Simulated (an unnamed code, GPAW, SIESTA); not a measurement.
Code comparison for Al₂Cu (P1, 3 atoms in the cell)

Self-consistent single point.

```yaml
crystal:
  lattice:
    - [4.10518, 0.00000, 0.00000]
    - [0.00000, 4.10518, 0.00000]
    - [0.00000, 0.00000, 2.89131]
  atoms:
    - { symbol: Al, position: [0.51385, 0.00099, 0.48325] }
    - { symbol: Al, position: [0.97680, 0.52051, 0.50282] }
    - { symbol: Cu, position: [0.00935, 0.97850, 0.01393] }
```

Shared settings, as the unnamed code writes them: kpoints.mp_grid.grid = 3 3 4; scf.occupations.method = gaussian; scf.occupations.width = 0.1 eV. Potentials and cutoffs stand in the table.

```json
[
 {"code": "GPAW", "model": "LDA (Perdew-Wang 92), GPAW PAW datasets LDA (gpaw-data 1.0.1)", "pressure (GPa)": "-3.75", "largest force (eV/Å)": "1.381", "cutoff": "800 eV"},
 {"code": "unnamed code", "model": "LDA (PW92), PAW files made with PBE", "pressure (GPa)": "-3.98", "largest force (eV/Å)": "1.360", "cutoff": "default"},
 {"code": "SIESTA", "model": "LDA PW92, numerical atomic orbitals DZP, PseudoDojo LDA standard norm-conserving potentials (rewritten from UPF to PSML)", "pressure (GPa)": "-3.01", "largest force (eV/Å)": "1.449", "cutoff": "grid 300 Ry"}
]
```

Size of the force on each atom (eV/Å): Sizes of forces hide their directions.

```tsv
code	Al1	Al2	Cu3
GPAW	0.643	1.381	1.124
unnamed code	0.633	1.360	1.107
SIESTA	0.688	1.449	1.160
```

On the unnamed code's run: spin polarisation is off.

The spread over the programs that give each value: pressure within 0.97 GPa; largest force within 0.089 eV/Å.

SIESTA uses small atom-centred bases, whose incompleteness enters pressures, forces and empty levels differently from a plane-wave cutoff. The unnamed code's pressure is given at a fixed set of plane waves, as the other plane-wave codes print theirs; with its correction for the finite basis it is -3.94 GPa. In the force vectors, SIESTA (by 0.086) lies more than 0.08 eV/Å from the median of the plane-wave programs.

On the base mesh (7 7 10) the same programs gave: the unnamed code pressure -3.58 GPa; GPAW pressure -3.36 GPa; SIESTA pressure -2.95 GPa.

The values differ from the base mesh's, so the mesh still matters here: the table compares the programs at equal settings.

The starting cell comes from a database of computed structures (which also holds hypothetical and non-ambient phases and stackings), without a prior relaxation at this level. Its atoms were displaced at random from the sites of space group no. 123.

Left out of this page: CP2K (on another mesh).

Keys are those of the unnamed code.
